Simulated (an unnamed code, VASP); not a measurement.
# HfTeO in two plane-wave programs

Aim: how closely do two programs agree when they are given the same cell, functional and k mesh? Of the first pair: The structure shown is the start of the unnamed-code relaxation below; VASP solves that cell, so the two are compared at the walk's first step.

Main program and level: unnamed code; plane waves, with VASP 6.6.1 beside it; PBE.

## Step 1: Set-up

The cell holds 3 atoms: 1 Hf, 1 Te and 1 O. Cell: a = 3.495 Å, b = 3.495 Å, c = 29.552 Å, α = 90.0°, β = 90.0°, γ = 120.0°. Vacuum lies along c. The height across the vacuum is the one that the program set for its solve, not the one typed.

## Step 2: unnamed code: relaxation, PBE

The unnamed code runs on its default PAW (the set named soft_2) files.

The two programs are compared at the cell with which this relaxation starts, whose forces are those of its first step.

Contents of input.yaml:

```yaml
crystal:
  lattice:
    - [3.49499977, 0.0, 0.0]
    - [-1.74749989, 3.02675858, 0.0]
    - [0.0, 0.0, 19.13981469]
  atoms:
    - { symbol: Hf, position: [0.33333333, 0.66666667, 0.48583828] }
    - { symbol: Te, position: [0.0, 0.0, 0.57513553] }
    - { symbol: O, position: [0.66666667, 0.33333333, 0.42486447] }
  periodic: [true, true, false]
kpoints:
  mp_grid: { grid: [7, 7, 1] }
scf:
  occupations: { method: fermi_dirac, width: 0.05 }
hamiltonian:
  xc: pbe
  pseudopotentials: { kind: paw }
output:
  forces: true
  stress: true
relax:
  f_tol: 0.02
  max_steps: 50
  cell: {}
```

On the command line:

```console
$ dft run input.yaml --threads 4 --pin off --max-ram 8192MiB --backend cpu --events-out ev --progress --plain --runs-dir out
```

Numbers of over 12 decimals in the logs are rounded to 6 here.

The program printed:

```text
Warning: crystal.periodic: the lattice vector that does not repeat stood 0.000° off the slab's normal, 19.140 Å along it as the deck builds it. The run solves the slab on a vector along the normal, 29.552 Å long, with every atom where it was (on the deck's vector they left 16.26 Å outside them, and the widest stretch free of ions among them is 1.71 Å). A fractional position that the run reports is one of the run's ce [...]
crystal.periodic: the lattice vector that does not repeat stood 0.000° off the slab's normal, 19.140 Å along it as the deck builds it. The run solves the slab on a vector along the normal, 29.552 Å long, with every atom where it was (on the deck's vector they left 16.26 Å outside them, and the widest stretch free of ions among them is 1.71 Å). A fractional position that the run reports is one of the run's cell, which [...]
Engine: dft, aarch64-unknown-linux-gnu
Pseudopotentials: kind: paw
Pseudopotential: Hf, paw, valence charge 26, recommended cutoff 420 eV (normal), Hf.paw
Pseudopotential: Te, paw, valence charge 16, recommended cutoff 420 eV (normal), Te.paw
Pseudopotential: O, paw, valence charge 6, recommended cutoff 420 eV (normal), O.paw
Functional definition: PBE
  parameter kappa = 0.804
  parameter beta = 0.066725
  exchange = pbe_x(kappa = kappa, mu = beta*pi^2/3)
  correlation = pbe_c(beta = beta)
Crystal: 3 atoms, lattice volume = 312.620 Å³
Basis set: ecut = 420 eV, 6093 PW (Γ), exchange–correlation on 48×48×400 points (8 copies of the dense FFT grid, shifted against one another)
Bands: 29, of which v1, the nominal top of the filled ones, is band 24 counted from 1 (23 counted from 0)
Symmetry: 6 space group operations
Space group: P3m1 (ITA 156), of the structure as read, at distance tolerance 6.8e-5 Å
k-points: 8 of 49 (time reversal used)
Non-local potential: Hf, projectors of the file, l = 0: 3, l = 1: 2, l = 2: 2, l = 3: 3
Non-local potential: Te, projectors of the file, l = 0: 2, l = 1: 2, l = 2: 2, l = 3: 2
Non-local potential: O, projectors of the file, l = 0: 2, l = 1: 2, l = 2: 1
PAW form: soft (Blöchl's): semilocal exchange-correlation on the pseudo side does not see the compensation charge
PAW one-centre angular grid: Hf, 590 points (default); XC on 64 Gauss nodes
PAW one-centre angular grid: Te, 590 points (default); XC on 64 Gauss nodes
PAW one-centre angular grid: O, 110 points (default); XC on 64 Gauss nodes
Initial density: superposition of atomic densities (neutral atoms: chi_scale 0, normalization atom), corrected by the library's trained network
Initial wavefunctions: pseudopotential atomic-orbital guess
Functional: x = pbe(κ = 0.804, μ = 0.219515), c = pbe(β = 0.066725)
SCF iter   1: F=—  HF=-23270.375709 eV  |F-HF|=—  |Δ(HF+E_count)|=         —  Δρ=4.33e-3  dr2=2.82e-1  ethr=1.77e-3  ⟨swp⟩=13.0  Hψ=1567  notcnv=0
[...]
SCF iter   2: F=—  HF=-23271.686071 eV  |F-HF|=—  |Δ(HF+E_count)|=   1.67e-5  Δρ=5.82e-5  dr2=6.21e-5  ethr=1.79e-7  ⟨swp⟩=3.0  Hψ=377  notcnv=0
SCF iter   3: F=—  HF=-23271.686049 eV  |F-HF|=—  |Δ(HF+E_count)|=   2.26e-5  Δρ=9.02e-6  dr2=1.18e-6  ethr=1.29e-7  ⟨swp⟩=2.9  Hψ=352  notcnv=0
SCF iter   4: F=-23271.686049 eV  HF=-23271.686049 eV  |F-HF|=1.32e-7  |Δ(HF+E_count)|=   1.18e-8  Δρ=3.62e-6  dr2=5.55e-8  ethr=1.62e-10  ⟨swp⟩=5.9  Hψ=1434  notcnv=0
SCF 5 converged in 4 iterations: F = -23271.686049 eV  dr2 = 5.55e-8
relax step   5: F+E_penalty+E_count = -23271.68604887 eV  Δ(F+E_penalty+E_count) = +7.310e-6 eV  max|allowed force component| = 5.507e-3 eV/Å  Δτ_max = 0.0015 Å  P = +0.006 N/m  Ω = 320.135 Å³  energy of the carried Pulay correction = -2.118e-3 eV  fix = [c, alpha, beta]  reactions: c +0.000 N/m  (4 SCF iters, dr2 threshold 7.78e-8 eV, accepted)
[...]
relax step   6: F+E_penalty+E_count = -23271.68867109 eV  Δ(F+E_penalty+E_count) = -2.622e-3 eV  max|allowed force component| = 5.634e-3 eV/Å  Δτ_max = 0.0000 Å  P = +0.058 N/m  Ω = 320.135 Å³  fix = [c, alpha, beta]  reactions: c +0.000 N/m  stress off target by 5.85e-2 N/m on what of the cell is left free  SCF on the basis re-selected at this cell (its energy is not comparable with the rows above)  (7 SCF iters)
[...]
relax step   7: F+E_penalty+E_count = -23271.68861009 eV  Δ(F+E_penalty+E_count) = +6.100e-5 eV  max|allowed force component| = 1.803e-3 eV/Å  Δτ_max = 0.0008 Å  P = +0.001 N/m  Ω = 320.408 Å³  energy of the carried Pulay correction = -8.064e-5 eV  fix = [c, alpha, beta]  reactions: c +0.000 N/m  (5 SCF iters, dr2 threshold 5.16e-9 eV, accepted)
[...]
relax step   8: F+E_penalty+E_count = -23271.68870409 eV  Δ(F+E_penalty+E_count) = -9.400e-5 eV  max|allowed force component| = 1.794e-3 eV/Å  Δτ_max = 0.0000 Å  P = +0.002 N/m  Ω = 320.408 Å³  fix = [c, alpha, beta]  reactions: c +0.000 N/m  stress off target by 2.09e-3 N/m on what of the cell is left free  SCF on the basis re-selected at this cell (its energy is not comparable with the rows above)  (6 SCF iters)
basis re-selected at this cell: Δ(F+E_penalty+E_count) = -9.400e-5 eV, ΔP = +0.001 N/m vs the last step (what re-selecting the basis moved, of the pressure what is left beyond the Pulay correction that the steps carried, after the strain that the cell walked since its last selection, with what the two solves' SCF thresholds leave and, on support functions, any second-order correction that the steps lacked; it is no m [...]
SCF converged after 6 iterations
Free energy (F): -23271.688704 eV
Harris-Foulkes:  -23271.688704 eV  (|F-HF|=1.17e-8)
Internal energy: -23271.674077 eV  (E = F + TS)
E sigma→0 (E₀):  -23271.681390 eV
Entropy (-TS):   -0.014627 eV (-4.876 meV/atom)
Fermi energy:    -3.058356 eV
--- Per-component energies (eV) ---
  E_band       = -1159.595446
  E_kinetic    = 776.122137
  E_local      = -123938.465378  (includes V_loc(G=0)·N_el)
  E_nonlocal   = -1506.304947
  E_hartree    = 61481.155274
  E_xc         = -497.641380
  E_vxc        = -463.877585  (∫ρ·V_xc dr)
  E_paw        = -11746.618315  (= ΣΔE_a)
  E_vpaw       = 1010.617604  (= ΣTr[D̂ρ^β])
  E_aug_tail   = 0.002247  (compensation charges beyond the density's cutoff)
  E_ewald      = 52160.076285
  E_smearing   = -0.014627  (= −TS)
  E_closure    = 0.000000  (closes the sum)
  Σ components = -23271.688704   (vs F -23271.688704, Δ=0.00e0)
--- Forces (eV/Å), atoms counted from 1 ---
  atom   1  Hf    -0.00000000     0.00000000    -0.00179399
  atom   2  Te     0.00000000    -0.00000000     0.00013098
  atom   3  O     -0.00000000    -0.00000000     0.00166421
  max |Σ_I F_I| component: 1.21e-6 eV/Å
--- 2D stress c σ (N/m, compression-positive) ---
        0.002088       0.000000      -0.000000
       -0.000000       0.002088      -0.000000
       -0.000000      -0.000000       0.000000
  P = ½ c Tr σ = 0.0021 N/m
--- Relaxed structure (6 steps of the walk, 6 accepted, 2 SCFs on fresh bases) ---
  F+E_penalty+E_count = -23271.68870409 eV   max|allowed force component| = 1.794e-3 eV/Å   (the final SCF, on the basis selected at the relaxed cell)
  cell:  # Å, volume = 320.4079 Å³
    - [3.538266, 2.922487757089625e-9, 0]
    - [-1.769133, 3.064228, 0]
    - [0, 0, 29.552320]
  atoms:
    - { symbol: Hf, position: [0.333333, 0.666667, 0.306454] }
    - { symbol: Te, position: [6.56242782617481e-19, 1.3124855671126255e-18, 0.374589] }
    - { symbol: O, position: [0.666667, 0.333333, 0.281274] }
```

The job ended after 13 s (4 threads of Arm Neoverse V2, shared host; peak memory 0.68 GiB).

## Step 3: VASP: single point, PBE, start cell, pair 1

The same cell, functional, mesh and smearing now go to VASP, with its own data sets.

Lines of VASP's logs that name or quote its potential files are left out.

Contents of INCAR:

```
SYSTEM = HfTeO
PREC = Accurate
ENCUT = 520
EDIFF = 1E-06
NELM = 120
ISMEAR = -1
SIGMA = 0.05
LREAL = .FALSE.
ALGO = Normal
GGA = PE
NBANDS = 17
LASPH = .TRUE.
LORBIT = 11
LWAVE = .FALSE.
LCHARG = .FALSE.
ISIF = 2
LDIPOL = .TRUE.
IDIPOL = 3
DIPOL = 0.5 0.5 0.321
LVHAR = .TRUE.
GGA_COMPAT = .FALSE.
NELMDL = -8
```

Contents of POSCAR:

```
HfTeO
1.0
    3.4950000000      0.0000000000      0.0000000000
   -1.7475000000      3.0267590000      0.0000000000
    0.0000000000      0.0000000000     29.5523200000
Hf Te O
1 1 1
Direct
    0.3333332783      0.6666665565      0.3146573602
    0.0000000000      0.0000000000      0.3724914660
    0.6666667217      0.3333334435      0.2751671273
```

Contents of KPOINTS:

```
Automatic mesh
0
Gamma
7 7 1
0 0 0
```

PAW data sets: Hf_pv, Te and O (PBE family, release 64).

On the command line:

```console
$ mpirun -np 1 vasp_std
```

The program printed:

```text
[banner, memory and clock lines left out]
running    1 mpi-ranks, on    1 nodes
 distrk:  each k-point on    1 cores,    1 groups
 distr:  one band on    1 cores,    1 groups

 POSCAR found type information on POSCAR HfTeO
 POSCAR found :  3 types and       3 ions
 LDA part: xc-table for (Slater+PW92), standard interpolation
 POSCAR, INCAR and KPOINTS ok, starting setup
 FFT: planning ... GRIDC
 FFT: planning ... GRID_SOFT
 FFT: planning ... GRID
 WAVECAR not read
 entering main loop
       N       E                     dE             d eps       ncg     rms          rms(c)
DAV:   1     0.120379149514E+03    0.12038E+03   -0.93652E+03   352   0.916E+02
DAV:   2    -0.745309076373E+01   -0.12783E+03   -0.12361E+03   369   0.177E+02
DAV:   3    -0.249510696000E+02   -0.17498E+02   -0.17317E+02   396   0.669E+01
DAV:   4    -0.253217655326E+02   -0.37070E+00   -0.36948E+00   366   0.111E+01
DAV:   5    -0.253311435915E+02   -0.93781E-02   -0.93691E-02   408   0.158E+00
DAV:   6    -0.253314022039E+02   -0.25861E-03   -0.25860E-03   407   0.192E-01
DAV:   7    -0.253314043116E+02   -0.21078E-05   -0.21079E-05   408   0.179E-02
DAV:   8    -0.253314043432E+02   -0.31526E-07   -0.31088E-07   328   0.213E-03    0.490E+01
DAV:   9    -0.227425857926E+02    0.25888E+01   -0.15418E+01   339   0.259E+01    0.392E+01
DAV:  10    -0.239038907441E+02   -0.11613E+01   -0.27323E+01   348   0.276E+01    0.977E+00
DAV:  11    -0.221312843470E+02    0.17726E+01   -0.60424E+00   388   0.152E+01    0.200E+00
DAV:  12    -0.222010111650E+02   -0.69727E-01   -0.90410E-01   366   0.523E+00    0.315E+00
DAV:  13    -0.221925573945E+02    0.84538E-02   -0.24031E-02   392   0.964E-01    0.214E+00
DAV:  14    -0.221867413577E+02    0.58160E-02   -0.28604E-02   340   0.997E-01    0.626E-01
[...]
DAV:  22    -0.221876451989E+02   -0.21206E-04   -0.68480E-06   374   0.143E-02    0.572E-03
DAV:  23    -0.221876605995E+02   -0.15401E-04   -0.86455E-07   278   0.492E-03    0.487E-03
DAV:  24    -0.221876685740E+02   -0.79746E-05   -0.15104E-07   319   0.187E-03    0.355E-03
DAV:  25    -0.221876784617E+02   -0.98877E-05   -0.30652E-07   261   0.221E-03    0.170E-03
DAV:  26    -0.221876837042E+02   -0.52425E-05   -0.12995E-07   291   0.133E-03    0.684E-04
DAV:  27    -0.221876855221E+02   -0.18179E-05   -0.27222E-08   291   0.575E-04    0.786E-04
DAV:  28    -0.221876866694E+02   -0.11474E-05   -0.24327E-08   264   0.536E-04    0.469E-04
DAV:  29    -0.221876872104E+02   -0.54092E-06   -0.10600E-08   281   0.392E-04
   1 F= -.22187687E+02 E0= -.22186134E+02  d E =-.310584E-02
```

(Part 1 of 2 ends here.)

[Lines on the potential files, build, host, timing and source positions are cut from VASP's logs without a mark.]

[Logs are printed without paths, hosts, clocks, repeated set-up lines and the standing remarks that a program may print on its own settings, such as how far it seeks lower states.]

[Hosts, paths, dates, database ids (printed as entryN), source tags and the programs' standing remarks are cut or masked in the printed files.]

[VASP runs that did not converge can be left out without a line of their own.]
